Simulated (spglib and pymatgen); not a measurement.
Space group Fd-3m, origin choice 1 (No. 227); a = b = c = 9.6847 Å, α = β = γ = 90.00°

| atom | site | symmetry | x | y | z |
|---|---|---|---|---|---|
| Co | 8a | -43m | 0.0000 | 0.0000 | 0.0000 |
| Rh | 16d | .-3m | 0.6250 | 0.6250 | 0.6250 |
| S | 32e | .3m | 0.3777 | 0.3777 | 0.3777 |

Problem. What layers does a cut along (211) meet, and what is the surface unit cell?

Solution. Surface mesh 6.848 Å × 16.774 Å, angle 90.0°, area 114.87 Å². The stacking repeats (up to a lateral shift) every 1.977 Å. Layers (atoms within 0.1 Å grouped), per mesh:

| layer | height (Å) | atoms | gap to next (Å) |
|---|---|---|---|
| 1 | 0.02 | S4 Rh2 | 0.99 |
| 2 | 1.01 | S4 Co2 Rh2 | 0.99 |

Coordinates from mp-1103852 of the Materials Project (computed, not measured). By spglib and pymatgen, symprec 0.01 Å.
